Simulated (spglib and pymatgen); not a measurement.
An unreduced description of a crystal follows.

```
CELL_PARAMETERS angstrom
     -5.69727     4.45959     0.05346
     -3.26011     8.90863    -4.68374
     -6.68596    -5.38520    -1.93773
ATOMIC_POSITIONS crystal
  Nd 0.05030 0.41130 0.64861
  Nd 0.48550 0.95480 0.16881
  Nd 0.43940 0.46700 0.81381
  Nd 0.62950 0.50250 0.40261
  Nd 0.96150 0.93910 0.29821
  Nd 0.24040 0.44680 0.23741
  Nd 0.71830 0.97470 0.75301
  Nd 0.19430 0.95900 0.88241
  O  0.20980 0.15060 0.76891
  O  0.79420 0.74770 0.84801
  O  0.13680 0.70340 0.42711
  O  0.88560 0.16610 0.20321
  O  0.47000 0.76320 0.28231
  O  0.43530 0.19000 0.32821
  O  0.00860 0.70460 0.12791
  O  0.24450 0.72380 0.72301
  O  0.54300 0.21040 0.62411
  O  0.97090 0.24040 0.51611
  O  0.67120 0.20920 0.92331
  O  0.16640 0.26970 0.10521
  O  0.70890 0.67340 0.53511
  O  0.51340 0.64410 0.94601
  Pd 0.33990 0.95690 0.52561
  Pd 0.83990 0.45690 0.02561
```

Find the space group, the conventional cell and the occupied Wyckoff positions.

Triclinic, point group -1, Pearson symbol aP24; the primitive cell holds 24 atoms. Sites, in one of the equivalent choices of origin:

Space group P-1 (No. 2); a = 6.9408 Å, b = 7.2353 Å, c = 7.9676 Å, α = 70.04°, β = 71.99°, γ = 83.48°

```csv
atom,site,symmetry,x,y,z
Nd,2i,1,0.3314,0.1648,0.6230
Nd,2i,1,0.3547,0.1435,0.1432
Nd,2i,1,0.2096,0.6038,0.2726
Nd,2i,1,0.7781,0.3904,0.2118
Pd,1b,-1,0.0000,0.0000,0.5000
Pd,1a,-1,0.0000,0.0000,0.0000
O,2i,1,0.0496,0.9364,0.2567
O,2i,1,0.7070,0.0855,0.5095
O,2i,1,0.7332,0.1393,0.0796
O,2i,1,0.4305,0.3285,0.3026
O,2i,1,0.5316,0.7549,0.1776
O,2i,1,0.1454,0.4164,0.1023
O,2i,1,0.1550,0.4566,0.5985
```

Coordinates from mp-29791 of the Materials Project (computed, not measured). (spglib and pymatgen; tolerance 0.01 Å.)
